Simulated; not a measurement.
# TiAlPd in the AlB2 type: Migdal–Eliashberg transition temperature, part 2 of 2

Aim: the phonon-mediated transition temperature of TiAlPd in the AlB2 type at ambient pressure, over a range of μ*. The cell shown first is a relaxed one, from steps not shown here.

DFT PBEsol, scalar-relativistic, plane waves, PAW; PAW set soft_1.

So far, log mean phonon energy ħω_log (meV): step 2 (resistivity: q 3×3×3, k 6×6×9, scattering 8×8×12) 16.0.

The structure was built from a prototype and need not be the compound's stable phase.

## (3) Resistivity: scattering mesh 18×18×20

The next rung changes the scattering mesh, which samples the Fermi surface.

input.yaml

```yaml
crystal:
  lattice:
    - [4.3419509678, 0.0, 0.0]
    - [-2.1709754839, 3.7602398401, 0.0]
    - [0.0, 0.0, 2.7797403822]
  atoms:
    - { symbol: Ti, position: [0.0, 0.0, 0.0] }
    - { symbol: Al, position: [0.3333333333, 0.6666666667, 0.5] }
    - { symbol: Pd, position: [0.6666666667, 0.3333333333, 0.5] }
kpoints:
  mp_grid: { grid: [6, 6, 9] }
hamiltonian:
  xc: pbesol
  pseudopotentials: { kind: paw, paw: { folder: soft_1 }, xc_functional: pbe }
scf:
  occupations: { method: methfessel_paxton, width: 0.2 }
output:
  eigenvalues: true
phonons:
  method: dfpt
  qmesh: [3, 3, 3]
  temperatures: { t_max: 1000, t_step: 50 }
  qpath:
    path:
      - [[0.0, 0.0, 0.0], [0.5, 0.0, 0.0], [0.33333333, 0.33333333, 0.0], [0.0, 0.0, 0.0], [0.0, 0.0, 0.5], [0.5, 0.0, 0.5], [0.33333333, 0.33333333, 0.5], [0.0, 0.0, 0.5]]
      - [[0.5, 0.0, 0.5], [0.5, 0.0, 0.0]]
      - [[0.33333333, 0.33333333, 0.5], [0.33333333, 0.33333333, 0.0]]
    npoints: 10
  electrical_resistivity:
    mesh: [18, 18, 20]
    temperatures: [20.0, 50.0, 77.0, 100.0, 150.0, 200.0, 300.0, 400.0, 600.0, 800.0]
  superconductivity: { mesh: [18, 18, 20] }
```

Started as:

```console
$ dft run input.yaml --threads 4 --pin off --max-ram 12288MiB --backend cpu --events-out ev --progress --plain --runs-dir out
```

Numbers of over 12 decimals in the logs are rounded to 6 here.

The log of the run:

```text
[...]
Crystal: 3 atoms, lattice volume = 45.384 Å³
Basis set: ecut = 420 eV, 915 PW (Γ), exchange–correlation on 60×60×40 points (8 copies of the dense FFT grid, shifted against one another)
Bands: 21, of which v1, the nominal top of the filled ones, is band 17 counted from 1 (16 counted from 0)
Symmetry: 12 space group operations
k-points: 35 of 324 (time reversal used)
[...]
SCF iter   1: F=—  HF=-9927.807613 eV  |F-HF|=—  |Δ(HF+E_count)|=         —  Δρ=6.08e-1  dr2=3.28e2  ethr=3.10e-3  ⟨swp⟩=4.9  Hψ=2805  notcnv=0
[...]
SCF iter  13: F=-9906.965716 eV  HF=-9906.965716 eV  |F-HF|=1.82e-12  |Δ(HF+E_count)|=  1.64e-11  S|Δr|=    0.00e0  Δρ=7.94e-8  dr2=5.99e-12  ethr=1.00e-12  ⟨swp⟩=5.2  Hψ=2990  notcnv=0
SCF 1 converged in 13 iterations: F = -9906.965716 eV  dr2 = 5.99e-12
[...]
NSCF: frozen V_eff on 35 k-points
[...]
SCF iter   1: F=—  HF=-9927.807613 eV  |F-HF|=—  |Δ(HF+E_count)|=         —  Δρ=6.08e-1  dr2=3.28e2  ethr=3.10e-3  ⟨swp⟩=4.9  Hψ=2805  notcnv=0
[...]
SCF iter  13: F=-9906.965716 eV  HF=-9906.965716 eV  |F-HF|=0.00e0  |Δ(HF+E_count)|=  1.64e-11  S|Δr|=    0.00e0  Δρ=7.96e-8  dr2=5.99e-12  ethr=1.00e-12  ⟨swp⟩=3.0  Hψ=1689  notcnv=0
SCF 2 converged in 13 iterations: F = -9906.965716 eV  dr2 = 5.99e-12
[...]
SCF converged after 13 iterations
[...]
Free energy (F): -9906.965716 eV
[...]
Internal energy: -9906.966830 eV  (E = F + TS)
E sigma→0 (E₀):  -9906.965995 eV
Entropy (-TS):   0.001114 eV (0.371 meV/atom)
Fermi energy:    14.483323 eV
[...]
--- Band table (eV; the first three rows and the last of 35) ---
  k-point 0: bands = [... 13 lower, 12.1025, 13.3783, 13.3783, 13.5797, 16.8439, 16.8439, 17.7374, 18.4952]
  k-point 1: bands = [... 13 lower, 11.6850, 13.7728, 13.7728, 13.8696, 16.3836, 16.3836, 17.8326, 19.1555]
  k-point 2: bands = [... 13 lower, 11.0081, 14.4259, 14.4259, 14.5481, 15.7549, 15.7549, 17.9922, 19.8216]
  k-point 34: bands = [... 13 lower, 11.8367, 13.3523, 13.7976, 14.4795, 14.7480, 16.5139, 16.7797, 17.3964]
[...]
ASR residual: 5.443e-5 → 0.000e0 eV/Å²; symmetrization residual: 2.062e-7 eV/Å²
  ASR residual per site (eV/Å²): 6.75e-6 1.93e-5 5.44e-5
  Γ frequencies (cm⁻¹): 0.00 0.00 0.00 68.69 204.67 204.67 234.31 334.85 334.85
--- Phonons (arbitrary-q DFPT): 6 irreducible q on the 3×3×3 mesh ---
[...]
interpolated dispersion: 93 rows × 9 modes
[...]
--- Electrical resistivity: potentials and phonons of a 3×3×3 supercell ---
[...]
at the Fermi level of each mesh (of a tensor a third of its trace):
[...]
18×18×20                     0.9903              4.2521    0.4945    0.5461          16.515
         9×9×10                     1.0192              4.1311    0.5092    0.5660          16.192
  resistivity on the deck's mesh, µΩ·cm:
[...]
20.00     1.0227e-1              no     1.4641e-1     1.4641e-1     1.3983e-2       2.9020e-1         1.1280e-1
     50.00      2.1201e0              no      2.8538e0      2.8538e0     6.5264e-1        2.8292e0          2.1277e0
     77.00      5.7804e0              no      7.5479e0      7.5479e0      2.2453e0        6.6907e0          5.6882e0
    100.00      9.4780e0              no      1.2210e1      1.2210e1      4.0145e0        1.0401e1          9.2587e0
    150.00      1.7749e1              no      2.2581e1      2.2581e1      8.0858e0        1.8649e1          1.7263e1
    200.00      2.5778e1              no      3.2649e1      3.2649e1      1.2038e1        2.6750e1          2.5057e1
    300.00      4.1256e1              no      5.2073e1      5.2073e1      1.9623e1        4.2556e1          4.0111e1
    400.00      5.6482e1              no      7.1174e1      7.1174e1      2.7096e1        5.8224e1          5.4938e1
    600.00      8.7268e1              no      1.0968e2      1.0968e2      4.2435e1        9.0168e1          8.4970e1
    800.00      1.1897e2              no      1.4906e2      1.4907e2      5.8786e1        1.2348e2          1.1594e2
[...]
vibrations of 27 cells: unjudged by the run; compare a larger repeat
[...]
--- Superconductivity: potentials and phonons of a 3×3×3 supercell ---
           mesh         λ    ħω_log (meV)  μ* declared at (meV)
       18×18×20    0.4945          16.515               20.904
         9×9×10    0.5092          16.192               20.877
  λ by the species' shares of the modes' patterns: Ti 0.1714, Al 0.0846, Pd 0.2385
[...]
0.08      2.967         3.042         2.722         2.719         3.068         3.063          3.066
      0.10      2.229         2.280         1.973         1.973         2.309         2.306          2.307
      0.12      1.601         1.635         1.370         1.371         1.687         1.687          1.686
      0.13      1.331         1.357         1.120         1.122         1.424         1.426          1.424
      0.14      1.089         1.109         0.903         0.906         1.192         1.195          1.192
      0.16      0.689         0.702         0.558         0.562         0.813         0.817          0.814
      0.20      0.203         0.207         0.164         0.168         0.336         0.341          0.337
[...]
vibrations of 27 cells: unjudged by the run; compare a larger repeat
[...]
```

It took 15 min on 4 threads of Arm Neoverse V1, shared host; peak memory 5.6 GiB; 58 min of CPU time.

This step gave:

```
resistivity at 300 K                 : 41.26 μΩ cm, mean of the axes
coupling constant λ                  : 0.4945
density of states at the Fermi level : 0.9903 states/eV a spin and cell
log mean phonon energy ħω_log        : 16.51 meV
transport coupling constant λ_tr     : 0.5453, 0.5453, 0.5478 (xx, yy, zz)
Drude plasma energy                  : 3.436, 3.436, 5.534 eV (xx, yy, zz)
resistivity times mean free path     : 16.93, 16.93, 6.395 × 10⁻¹⁶ Ω m² (xx, yy, zz)
second-moment phonon energy ħω₂      : 20.90 meV
```

Transition temperatures:

```csv
μ*,McMillan Tc (K),Allen–Dynes Tc (K),isotropic Fermi-surface Tc (K),isotropic full bandwidth Tc (K),anisotropic Fermi-surface Tc (K),anisotropic full bandwidth Tc (K),anisotropic narrow window Tc (K)
0.08,2.97,3.04,2.72,2.72,3.07,3.06,3.07
0.1,2.23,2.28,1.97,1.97,2.31,2.31,2.31
0.12,1.6,1.63,1.37,1.37,1.69,1.69,1.69
0.13,1.33,1.36,1.12,1.12,1.42,1.43,1.42
0.14,1.09,1.11,0.903,0.906,1.19,1.19,1.19
0.16,0.689,0.702,0.558,0.562,0.813,0.817,0.814
0.2,0.203,0.207,0.164,0.168,0.336,0.341,0.337
```

The Eliashberg function α²F has structure finer than the step of the table below, so its rows give means over 2 meV, whole bins alone (the curve runs from 0.173 to 44.1 meV). Peaks (meV: height): α²F 12.3: 0.262, 16.1: 0.19, 20.6: 0.322, 23.7: 0.71, 38.2: 0.198, 41.6: 0.147; α²F tr 12.3: 0.274, 16.1: 0.223, 20.6: 0.281, 24.0: 0.741, 41.6: 0.197.

The Eliashberg function α²F by phonon energy; means over each step:

```csv
phonon energy (meV),α²F,α²F tr
2,1.1e-4,1.2e-5
4,0.0236,0.0345
6,0.0452,0.0617
8,0.0376,0.0481
10,0.0532,0.0602
12,0.191,0.205
14,0.0840,0.0943
16,0.148,0.172
18,0.121,0.147
20,0.215,0.211
22,0.206,0.212
24,0.467,0.483
26,0.162,0.159
28,0.0959,0.0890
30,0.0577,0.0631
32,0.0721,0.0904
34,0.0642,0.0857
36,0.0569,0.0600
38,0.1000,0.0369
40,0.0496,0.0550
42,0.0816,0.101
```

The Eliashberg function α²F has structure finer than the step of the table below, so its rows give means over 2 meV, whole bins alone (the curve runs from 0.173 to 44.1 meV). Peaks (meV: height): α²F 12.3: 0.262, 20.6: 0.322, 23.7: 0.71, 38.2: 0.198; Ti 23.7: 0.600; Al 12.3: 0.0351, 38.2: 0.184, 41.6: 0.127; Pd 12.6: 0.211, 16.1: 0.131, 20.6: 0.129, 23.7: 0.0744.

Eliashberg function α²F against phonon energy; means over each step:

```csv
phonon energy (meV),α²F,Ti,Al,Pd
2,1.1e-4,2.9e-5,1.5e-6,6.1e-5
4,0.0236,5.9e-4,2.0e-4,0.0228
6,0.0452,0.00142,4.3e-4,0.0433
8,0.0376,0.00231,0.00104,0.0343
10,0.0532,0.00556,0.00446,0.0431
12,0.191,0.0141,0.0248,0.152
14,0.0840,0.0139,0.00925,0.0609
16,0.148,0.0316,0.0128,0.103
18,0.121,0.0336,0.0140,0.0736
20,0.215,0.112,0.0162,0.0869
22,0.206,0.139,0.0159,0.0508
24,0.467,0.383,0.0261,0.0578
26,0.162,0.107,0.0230,0.0317
28,0.0959,0.0545,0.0314,0.00997
30,0.0577,0.0182,0.0378,0.00168
32,0.0721,0.0115,0.0587,0.00194
34,0.0642,0.00526,0.0572,0.00166
36,0.0569,0.00370,0.0522,9.5e-4
38,0.1000,0.00616,0.0931,7.6e-4
40,0.0496,0.00349,0.0429,0.00322
42,0.0816,0.00713,0.0687,0.00572
```

Anisotropic full-bandwidth solution, weighted at the Fermi level. Gaps:

```csv
mu*,T (K),mean gap (meV),5 % (meV),95 % (meV),mean Z
0.1,0.577,0.328,0.225,0.413,1.5
0.1,1.15,0.311,0.213,0.392,1.5
0.1,1.73,0.249,0.169,0.315,1.5
0.1,2.08,0.168,0.113,0.213,1.5
0.13,0.356,0.197,0.123,0.257,1.5
0.13,0.713,0.186,0.115,0.244,1.5
0.13,1.07,0.148,0.0912,0.196,1.5
0.13,1.28,0.0999,0.061,0.132,1.5
0.16,0.204,0.108,0.0592,0.149,1.5
0.16,0.409,0.102,0.0551,0.14,1.5
0.16,0.613,0.0811,0.0433,0.112,1.5
0.16,0.735,0.0546,0.0289,0.0755,1.5
```

The dTc/da2F by phonon energy:

```csv
phonon energy (meV),dTc/da2F (K/meV)
1,-
2,5.29
3,4.53
4,3.95
5,3.50
6,3.15
7,2.85
8,2.61
9,2.41
10,2.23
11,2.08
12,1.94
13,1.83
14,1.72
15,1.62
16,1.54
17,1.46
18,1.39
19,1.32
20,1.26
21,1.20
22,1.16
23,1.11
24,1.06
25,1.02
26,0.986
27,0.950
28,0.916
29,0.884
30,0.854
31,0.826
32,0.799
33,0.774
34,0.751
35,0.728
36,0.706
37,0.686
38,0.667
39,0.648
40,0.631
41,0.613
42,0.597
43,0.581
44,0.567
```

Share of the Fermi-level states against lambda of a state:

```csv
lambda of a state,share of the Fermi-level states
0.309,5.0e-4
0.331,4.0e-4
0.353,0.0825
0.375,0.0902
0.397,0.185
0.418,0.0257
0.440,0.0463
0.462,0.0468
0.484,0.0016
0.506,0.0509
0.528,0.0273
0.549,0.0306
0.571,0.104
0.593,0.130
0.615,0.138
0.637,0.0321
0.659,0.0038
0.680,1.0e-4
0.702,0.0019
0.724,0
0.746,0
0.768,0
0.789,0.0017
0.811,0
```

## (4) Summary of results

```
meshes                                 : q 3×3×3, k 6×6×9, scattering 18×18×20
coupling constant λ                    : 0.494
log mean phonon energy ħω_log          : 16.5 meV
Allen–Dynes Tc at μ* = 0.1             : 2.28 K
Allen–Dynes Tc at μ* = 0.13            : 1.36 K
anisotropic Eliashberg Tc at μ* = 0.1  : 2.31 K
anisotropic Eliashberg Tc at μ* = 0.13 : 1.43 K
```

In words: In the last run (PBEsol, q 3×3×3, k 6×6×9, scattering 18×18×20), with λ = 0.49 and ħω_log = 16.5 meV, Tc at μ* = 0.13 is 1.3 K by McMillan's formula, 1.4 K by Allen and Dynes's and 1.4 K by the anisotropic Eliashberg equations. Raising μ* from 0.10 to 0.16 lowers the Allen–Dynes value from 2.3 to 0.70 K. The mean gap at a quarter of Tc gives 2Δ/k_B Tc = 3.20, against 3.53 in weak-coupling theory. The gap spreads from 0.12 to 0.26 meV over nine tenths of the Fermi surface. By the run's own test λ is not converged in the fine mesh: it moves by 3 % between the two finest, and by up to 6 % in the other runs. The run's transport test calls it not converged in the mesh; ρ(300 K) moves by 12 % in the component that moves most. These meshes are coarse. Over the runs, λ takes the values 0.524 and 0.494, in the order shown. The structure is a hand-built model. The compound is a prototype filled by a generator; whether it can be made, and whether it orders so, was not tested. μ* is a typed number, phonons are harmonic, and spin fluctuations are left out; at μ* = 0.13 McMillan's formula turns 1 % in λ into about 5.1 % in Tc.

[Logs are printed without paths, hosts, clocks, repeated set-up lines and the standing remarks that a program may print on its own settings, such as how far it seeks lower states.]

[Hosts, paths, dates, database ids (printed as entryN), source tags and the programs' standing remarks are cut or masked in the printed files.]
